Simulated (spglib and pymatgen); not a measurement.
Space group Pnma (No. 62); a = 7.211 Å, b = 6.936 Å, c = 5.459 Å, α = 90.00°, β = 90.00°, γ = 90.00°

```tsv
atom	site	symmetry	x	y	z
Tm	4c	.m.	0.0275	0.2500	0.6417
Si	4c	.m.	0.3783	0.2500	0.3591
Pd	8d	1	0.1790	0.0515	0.0932
```

In the conventional cell, repeated periodically, the Tm atom at (0.0275, 0.2500, 0.6417) of the first cell is replaced by Sc; no atom relaxes.

**Question.** Give the symmetry of the changed crystal and its independent sites.

**Answer.** Monoclinic, point group m (order 2, from 8), Pearson symbol mP16. (No energy is implied.) Sites in one of the equivalent settings:

Space group Pm (No. 6); a = 5.459 Å, b = 6.936 Å, c = 7.211 Å, α = β = γ = 90.00°

```
atom  site  symmetry       x       y       z
----  ----  --------  ------  ------  ------
Tm      1a         m  0.6417  0.0000  0.0275
Sc      1b         m  0.3583  0.5000  0.9725
Tm      1b         m  0.1417  0.5000  0.4725
Tm      1a         m  0.8583  0.0000  0.5275
Si      1a         m  0.3591  0.0000  0.3783
Si      1b         m  0.6409  0.5000  0.6217
Si      1b         m  0.8591  0.5000  0.1217
Si      1a         m  0.1409  0.0000  0.8783
Pd      2c         1  0.0932  0.1985  0.1790
Pd      2c         1  0.9069  0.3015  0.8210
Pd      2c         1  0.5932  0.3015  0.3210
Pd      2c         1  0.4069  0.1985  0.6790
```

Structure: Materials Project mp-1188299, relaxed with DFT. (spglib and pymatgen; tolerance 0.01 Å.)
